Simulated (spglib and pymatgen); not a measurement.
**Ho$_{8}$In$_{3}$Co in P6₃mc**

Space group P6₃mc (No. 186); a = 10.2608 Å, b = 10.2608 Å, c = 6.9882 Å, α = 90.00°, β = 90.00°, γ = 120.00°

```json
[
 {"atom": "Ho", "site": "6c", "symmetry": ".m.", "x": "0.0719", "y": "0.5360", "z": "0.0043"},
 {"atom": "Ho", "site": "6c", "symmetry": ".m.", "x": "0.3561", "y": "0.1780", "z": "0.2122"},
 {"atom": "Ho", "site": "2b", "symmetry": "3m.", "x": "0.3333", "y": "0.6667", "z": "0.3957"},
 {"atom": "Ho", "site": "2a", "symmetry": "3m.", "x": "0.0000", "y": "0.0000", "z": "0.4927"},
 {"atom": "In", "site": "6c", "symmetry": ".m.", "x": "0.1631", "y": "0.3263", "z": "0.2534"},
 {"atom": "Co", "site": "2b", "symmetry": "3m.", "x": "0.6667", "y": "0.3333", "z": "0.2809"}
]
```

Problem. How many optical modes are there at Γ, of which symmetry, and which show in IR and Raman spectra?

Solution. Point group 6mm, 24 atoms in the primitive cell, 72 modes. Γ = 9A1 + 3A2 + 9B1 + 3B2 + 12E1 + 12E2. Acoustic: A1 + E1. IR active: 8A1 + 11E1. Raman active: 8A1 + 11E1 + 12E2. Silent: 3A2 + 9B1 + 3B2. (Labels as in phonopy's character tables, standard setting.)

The structure is the DFT-relaxed one (GGA, GGA+U or r2SCAN) of Materials Project entry mp-1192267. (spglib and pymatgen; tolerance 0.01 Å.)
